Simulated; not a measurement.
# ZrGeTe3 (built on the sites of a database entry of ZrPbO3): following an unstable mode, part 3 of 3

Aim: this structure of ZrGeTe3 (built on the sites of a database entry of ZrPbO3) is to be tested for unstable modes, and one is followed downhill.

DFT PBEsol, scalar-relativistic, plane waves, PAW.

So far. Step 5 (Energy along the mode, all amplitudes (two of the runs …): The lowest of the steps tried is the last one, at 0.6 Å, 161 meV/atom below the parent; the bottom of the well need not coincide with a step. Step 7 (The new phase in its own primitive cell): The largest force component left is 0.28 meV/Å and the pressure is 0.000 GPa, within the tolerances set. The cell now holds 34.62 Å³/atom.

The structure was built from a prototype and need not be the compound's stable phase.

**8. Modes of the new phase**

A relaxed structure may still be a saddle point, so its zone-centre modes are computed. No field response is asked, since the mesh shows no gap.

input.yaml

```yaml
crystal:
  lattice:
    - [5.4129345135, 0.0, 0.0]
    - [0.0, 3.9935327383, 4.0036992822]
    - [0.0, -3.9935327383, 4.0036992822]
  atoms:
    - { symbol: Zr, position: [0.0, 0.963172974, 0.963172974] }
    - { symbol: Ge, position: [0.5, 0.6844499981, 0.6844499981] }
    - { symbol: Te, position: [0.5, 0.025133786, 0.025133786] }
    - { symbol: Te, position: [0.0, 0.8992368994, 0.4631958831] }
    - { symbol: Te, position: [0.0, 0.4631958831, 0.8992368994] }
kpoints:
  mp_grid: { grid: [6, 6, 6] }
hamiltonian:
  xc: pbesol
scf:
  occupations: { method: methfessel_paxton, width: 0.15 }
output:
  eigenvalues: true
phonons:
  method: dfpt
```

Launch:

```sh
$ dft run input.yaml --threads 8 --pin off --max-ram 14336MiB --backend cpu --events-out ev --progress --plain --runs-dir out
```

Numbers of over 12 decimals in the logs are rounded to 6 here.

Output:

```text
zone centre: on kpoints.mp_grid the ground state, and the responses unless they are solved on pairs of k-points, stand on 80 of the mesh's 216 k-points, reduced under 2 symmetry operations, with k and −k counted as one. Each operation leaves every solved displacement unchanged or reverses it
[...]
Crystal: 5 atoms, lattice volume = 173.094 Å³
Basis set: ecut = 420 eV, 3343 PW (Γ), exchange–correlation on 80×80×80 points (8 copies of the dense FFT grid, shifted against one another)
Bands: 45, of which v1, the nominal top of the filled ones, is band 37 counted from 1 (36 counted from 0)
Symmetry: 4 space group operations
k-points: 80 of 216 (irreducible under 2 space group operations, time reversal used)
[...]
SCF iter   1: F=—  HF=-29087.807466 eV  |F-HF|=—  |Δ(HF+E_count)|=         —  Δρ=3.07e-3  dr2=2.41e-2  ethr=1.77e-3  ⟨swp⟩=7.0  Hψ=14769  notcnv=0
[...]
SCF iter  16: F=-29087.804441 eV  HF=-29087.804441 eV  |F-HF|=7.28e-12  |Δ(HF+E_count)|=  2.55e-11  S|Δr|=    0.00e0  Δρ=2.03e-8  dr2=1.51e-12  ethr=1.00e-12  ⟨swp⟩=11.5  Hψ=15654  notcnv=0
SCF 1 converged in 16 iterations: F = -29087.804441 eV  dr2 = 1.51e-12
[...]
DFPT response loops at Γ: preconditioner auto → Kerker (q_TF=auto, 2.368 Å⁻¹) (partly filled bands, converged f_vac=0.149); β = 1.00, the filter's whole step (`scf.mixing.beta` (0.50) is not read by the response loops under this deck's `scf.mixing.preconditioner`; to damp them name `kerker` or `kerker_dos`, under which they read `scf.mixing.beta`, and type it under 1.00, their step now; both keys bind the ground state too); Broyden in place of MSR1
SCF converged after 16 iterations
[...]
Free energy (F): -29087.804441 eV
[...]
Internal energy: -29087.807149 eV  (E = F + TS)
E sigma→0 (E₀):  -29087.805118 eV
Entropy (-TS):   0.002707 eV (0.541 meV/atom)
Fermi energy:    7.265162 eV
[...]
--- Band table (eV; the first three rows and the last of 80) ---
  k-point 0: bands = [... 33 lower, 5.9145, 5.9220, 6.1205, 6.7318, 7.1824, 7.9328, 8.0733, 8.0916, ... 4 higher]
  k-point 1: bands = [... 33 lower, 5.8281, 6.0597, 6.1275, 6.5658, 7.1832, 7.7522, 8.1642, 8.2664, ... 4 higher]
  k-point 2: bands = [... 33 lower, 5.6159, 5.8169, 6.2048, 6.5261, 7.1877, 7.7961, 8.5909, 8.7199, ... 4 higher]
  k-point 79: bands = [... 33 lower, 4.2333, 6.5887, 7.1279, 7.7127, 8.3555, 8.6017, 8.9618, 9.1041, ... 4 higher]
--- Phonons (Γ-DFPT): 12 representative perturbations + reference, on 80 of 216 k-points (Σ response iterations 37) ---
  k mesh reduced under 2 symmetry operations, with k and −k counted as one. Each operation leaves every solved displacement unchanged or reverses it
  ASR residual: 9.657e-5 → 0.000e0 eV/Å²; symmetrization residual: 2.978e-5 eV/Å²
  ASR residual per site (eV/Å²): 3.26e-5 4.96e-5 9.66e-5 8.07e-5 8.07e-5
[...]
non-analytic LO–TO correction: not included (Born effective charges unavailable; polar crystals: no LO–TO splitting at Γ)
```

The job ended after 2.1 min (8 threads of Arm Neoverse V2, shared host; peak memory 2.4 GiB).

Numbers from this step:

* sum-rule residual before enforcement: 9.66e-5 eV/Å²
* point group: mm2
* highest optical mode at the zone centre (no LO-TO term): 232.8 cm⁻¹
* lowest optical zone-centre mode: -99.69 cm⁻¹

Patterns of degenerate modes are one choice out of their space. The modes at Γ (shares of kinetic energy by element, %) (negative means imaginary):

| mode | frequency (cm⁻¹) | symmetry | Zr % | Ge % | Te % |
| --- | --- | --- | --- | --- | --- |
| 1 | -99.7 | B1 | 0 | 84 | 16 |
| 2 | -37.1 | B2 | 56 | 1 | 43 |
| 3 | 0.0 | acoustic | 17 | 13 | 70 |
| 4 | 0.0 | acoustic | 17 | 13 | 70 |
| 5 | 0.0 | acoustic | 17 | 13 | 70 |
| 6 | 30.9 | B2 | 0 | 5 | 94 |
| 7 | 58.8 | B1 | 32 | 3 | 65 |
| 8 | 59.2 | A1 | 1 | 12 | 87 |
| 9 | 59.5 | A2 | 0 | 0 | 100 |
| 10 | 71.2 | A1 | 38 | 2 | 59 |
| 11 | 76.8 | B2 | 2 | 80 | 18 |
| 12 | 154.8 | B2 | 25 | 1 | 75 |
| 13 | 163.8 | A1 | 3 | 66 | 31 |
| 14 | 191.0 | A1 | 41 | 6 | 53 |
| 15 | 232.8 | B1 | 51 | 0 | 49 |

Displacements in mode 1 (-99.7 cm⁻¹), the largest set to 1:
```
Zr1 -0.06  0.00  0.00
Ge2  1.00  0.00  0.00
Te3 -0.07  0.00  0.00
Te4 -0.23  0.00  0.00
Te5 -0.23  0.00  0.00
```

Displacements in mode 13 (163.8 cm⁻¹), the largest set to 1:
```
Zr1  0.00  0.00  0.18
Ge2  0.00  0.00  1.00
Te3  0.00  0.00 -0.45
Te4  0.00  0.12 -0.12
Te5  0.00 -0.12 -0.12
```

Before it was imposed, the acoustic sum rule was missed by 9.7e-5 eV/Å². Small misses are needed for a sound result but don't prove that mesh and cutoff are converged. The lowest optical mode is imaginary, 99.7i cm⁻¹, so the energy falls along it.

**9. The phases reached**

The phases reached along the modes that were followed are set side by side.

Energies are those of the first relaxation, on the mesh of the frozen mode; space group, volume and gap are those of the last relaxation. Phases, by row:

| mode frozen in | space group | energy from parent (meV/atom) | volume (Å³/atom) | gap on mesh (eV) | lowest zone-centre optical mode (cm⁻¹) | largest shift (Å) |
| --- | --- | --- | --- | --- | --- | --- |
| parent | Pm-3m | 0 | 33.17 | 0 | – | – |
| q = (0, -0.5, -0.5), 122i cm⁻¹ | Pmma | -344.4 | 34.79 | 0 | – | 2.097 |
| q = (0, -0.5, -0.5), 122i cm⁻¹ | Cmmm | -350.5 | 35.36 | 0 | – | 1.239 |
| q = (0, -0.5, -0.5), 122i cm⁻¹ | P2/m | -351.4 | 35.24 | 0 | – | 1.316 |
| q = (0, 0, 0), 118i cm⁻¹ | P4mm | -339.8 | 34.93 | 0 | -45.9 | 1.126 |
| q = (0, 0, 0), 118i cm⁻¹ | R3m | -468.3 | 36.31 | 0 | 26.4 | 1.515 |
| q = (0, 0, 0), 118i cm⁻¹ | Amm2 | -396 | 34.62 | 0 | -99.7 | 1.42 |

**10. What came out**

```yaml
unstable_mode_of_the_parent: q = (0, 0, 0), 118i cm⁻¹
depth_at_the_lowest_point_sampled: 161 meV/atom
largest_atomic_shift_at_that_point: 0.6 Å
space_group_reached_within_0p01_a: Amm2
energy_gained_over_the_parent_first_relaxation_on_the_mesh_of_the_frozen_mode: 396 meV/atom
volume_per_atom_phase_reached: 34.6 Å³
lowest_optical_zone_centre_mode_phase_reached: -99.7 cm⁻¹
highest_optical_mode_at_the_zone_centre_no_lo_to_term_phase_reached: 233 cm⁻¹
```

**Reading.** Along this mode the structure falls into Amm2, 396 meV/atom below the parent. At the parent's cell the well is 161.1 meV/atom deep on the steps tried, with its lowest point at a shift of 0.6 Å. That is the last step tried, so the steps alone don't bracket the bottom of the well. Relaxing atoms and cell changes the gain by +234.82 meV/atom against the lowest step (energies at zero smearing). The new phase still has an imaginary mode at the zone centre of its cell, so it is a saddle point on the way to a lower structure. Of the 6 patterns followed to their end from this parent, this one ends 72.3 meV/atom above the lowest, R3m. Each path keeps the symmetry of its pattern, so a lower phase may lie along a pattern not tried. With no gap, or one that is small against the smearing, the frequencies hang on the k mesh and the smearing, most of all near Kohn anomalies. Spin-orbit coupling is left out, which can matter for the heavy elements here. A phonon run warned that its eigensolver left some bands unconverged in a pass. The starting cell was built on a prototype and not taken from a measurement, so the phase need not exist.

[Logs are printed without paths, hosts, clocks, repeated set-up lines and the standing remarks that a program may print on its own settings, such as how far it seeks lower states.]

[Hosts, paths, dates, database ids (printed as entryN), source tags and the programs' standing remarks are cut or masked in the printed files.]
